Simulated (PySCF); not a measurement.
Gas-phase reaction: InCl3.NH3 + 6 H ⇌ InH3 + NH3 + 3 HCl

Energies from PySCF, thermal terms from the rigid-rotor harmonic-oscillator model, ideal gas at 1 bar. † marks an energy on the PBE0/def2-TZVP geometry and frequencies. MP2 freezes the core. Open shells (unrestricted): H (multiplicity 2); the rest are closed-shell singlets. In: scalar-relativistic def2 core potential, no spin-orbit coupling. Adducts (InCl3.NH3) have no counterpoise correction, and HF, PBE, BLYP, B3LYP and PBE0 lack dispersion. InCl3.NH3, InH3: computed as isolated molecules; such fragments, hydroxides, amides, oligomers or adducts are transient or little studied in the gas. MP2 isn't extrapolated to the basis-set limit.

ωB97X-V/def2-TZVP† gives ΔH°(298 K) = -864 kJ.

What do MP2/def2-SVP†, BLYP/def2-TZVP†, PBE/def2-TZVP† give?

MP2/def2-SVP†: -719 kJ; BLYP/def2-TZVP†: -926 kJ; PBE/def2-TZVP†: -855 kJ. For scale, ΔH°(298 K) is -864 kJ at this level, -876 kJ at ωB97M-V/def2-TZVP†, and runs from -953 to -579 kJ over the 16 levels computed.
